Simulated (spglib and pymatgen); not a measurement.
Simulated powder pattern, Cu Kα, λ = 1.54184 Å (kinematic, ideal powder, no thermal factors, no anomalous dispersion; the 14 strongest lines at most, above 1 %, up to 2θ = 90°):

| 2θ (°) | I/Imax (%) |
|---|---|
| 15.59 | 84 |
| 22.17 | 100 |
| 22.33 | 19 |
| 23.52 | 71 |
| 24.55 | 96 |
| 28.38 | 32 |
| 29.53 | 31 |
| 31.49 | 50 |
| 35.32 | 52 |
| 36.56 | 20 |
| 39.52 | 18 |
| 42.94 | 15 |
| 48.03 | 17 |
| 50.32 | 16 |

Pick the candidate that matches the pattern.
(A) ZnH6(Se2N)2, P2₁ (No. 4), a = 6.1300 Å, b = 12.0314 Å, c = 6.7558 Å, α = γ = 90.00°, β = 114.10°
(B) ZnH2(SeO4)2, P2₁/c (No. 14), a = 5.1659 Å, b = 8.7821 Å, c = 8.5414 Å, α = γ = 90.00°, β = 119.24°
(C) MgH2SeO5, C2/c (No. 15), a = 7.0391 Å, b = 8.2414 Å, c = 7.7828 Å, α = γ = 90.00°, β = 116.16°
(D) NiH2SeO5, C2/c (No. 15), a = 6.8791 Å, b = 8.0380 Å, c = 7.4939 Å, α = γ = 90.00°, β = 117.22°

B, ZnH2(SeO4)2, P2₁/c (No. 14), a = 5.1659 Å, b = 8.7821 Å, c = 8.5414 Å, α = γ = 90.00°, β = 119.24°

Other candidates: MgH2SeO5, DFT-relaxed, Materials Project mp-23966; NiH2SeO5, DFT-relaxed, Materials Project mp-23968; ZnH6(Se2N)2, DFT-relaxed, Materials Project mp-1192685.

The structure is the DFT-relaxed one (GGA, GGA+U or r2SCAN) of Materials Project entry mp-24547. (spglib and pymatgen; tolerance 0.01 Å.)
